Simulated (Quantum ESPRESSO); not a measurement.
```xyz
12
Lattice="5.4597 -4.2195 0.0000 5.4597 4.2195 0.0000 -2.0553 0.0000 4.6510" Properties=species:S:1:pos:R:3 pbc="T T T"
Si     7.9233     0.8684     2.9780
Si     0.9408    -0.8684     1.6730
Si    -0.0869     0.8684     3.9985
Si     8.9510    -0.8684     0.6525
O      1.8041    -0.3225     0.4257
O      7.0599     0.3225     4.2253
O      8.0876    -0.3225     1.8998
O      0.7764     0.3225     2.7512
O      4.9459     2.8643     1.1628
O      3.9182    -2.8643     3.4883
O      2.7299     2.1097     0.0000
O      1.7022    -2.1097     2.3255
```
Geometry: a computed entry of the Materials Project; it was not checked against measured cells. It is SiO2 in C2/c; whether this form has been observed was not checked. Stability against distortions was not tested. Forces on the atoms reach 0.23 eV/Å at this level.

A lattice sum over point charges, one formal value an element (Si +4, O -2), with no Sternheimer factor, costs far less than a self-consistent run. Taken along the main axis of each site's self-consistent tensor, it gives:

```json
[
 {"site": "Si (atoms 1, 2, 3, 4)", "V along that axis, point charges (a.u.)": "-0.017"},
 {"site": "O1 (atoms 5, 6, 7, 8)", "V along that axis, point charges (a.u.)": "0.416"},
 {"site": "O2 (atoms 9, 10)", "V along that axis, point charges (a.u.)": "0.406"},
 {"site": "O3 (atoms 11, 12)", "V along that axis, point charges (a.u.)": "0.510"}
]
```

Problem. How do the values of PBE PAW (JTH datasets; density from pw.x of a modified build of Quantum ESPRESSO, gradients reconstructed from it by a script) compare?

Solution. 
```tsv
site	Vzz, PAW (a.u.)	PAW over point charges
Si	0.064	-3.7
O1	0.927	2.2
O2	0.924	2.3
O3	1.029	2.0
```
Along that axis the sign differs on Si.  Cores are frozen. Against all-electron runs on small test molecules, this scheme's |Vzz| missed by −6 % on Si, −2 to +6 % on O.
